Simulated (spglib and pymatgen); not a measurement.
EuTe: one structure

```yaml
crystal:
  lattice:
    - [0.00000, 3.28483, 3.28483]
    - [3.28483, 0.00000, 3.28483]
    - [3.28483, 3.28483, 0.00000]
  atoms:
    - { symbol: Eu, position: [0.00000, 0.00000, 0.00000] }
    - { symbol: Te, position: [0.50000, 0.50000, 0.50000] }
```

Problem. Give the reciprocal lattice vectors (with 2π) and the volume of the Brillouin zone.

Solution. rows in 1/Å:
```
-0.9564   0.9564   0.9564
 0.9564  -0.9564   0.9564
 0.9564   0.9564  -0.9564
```

Zone volume 3.499 Å⁻³.

Problem. How many irreducible k-points remain of a Γ-centred 10×10×10 mesh, with time reversal?

Solution. 47 of 1000.

Coordinates from mp-542583 of the Materials Project (computed, not measured). By spglib and pymatgen, symprec 0.01 Å.
